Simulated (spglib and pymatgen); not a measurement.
## ErLu₃: a form to analyse

ErLu$_{3}$: hexagonal, a = 7.0701 Å, b = 7.0701 Å, c = 5.4647 Å, α = 90.00°, β = 90.00°, γ = 120.00°.

### Question
Give the spacings of the planes (-2 -1 3) and (-1 -1 2) and the angle between them.

### Answer
d(-2 -1 3) = 1.431 Å, d(-1 -1 2) = 2.162 Å, angle between normals 6.7°; both lie in the zone [111].

### Question
Compute d for (0 -2 3) and (2 3 -1) and their interplanar angle.

### Answer
d(0 -2 3) = 1.565 Å, d(2 3 -1) = 1.360 Å, angle between normals 131.9°; both lie in the zone [-7 6 4].

### Question
Compute d for (3 0 -2) and (-1 3 -1) and their interplanar angle.

### Answer
d(3 0 -2) = 1.635 Å, d(-1 3 -1) = 2.131 Å, angle between normals 68.1°; both lie in the zone [659].

Structure: Materials Project mp-985437, relaxed with DFT. By spglib and pymatgen, symprec 0.01 Å.
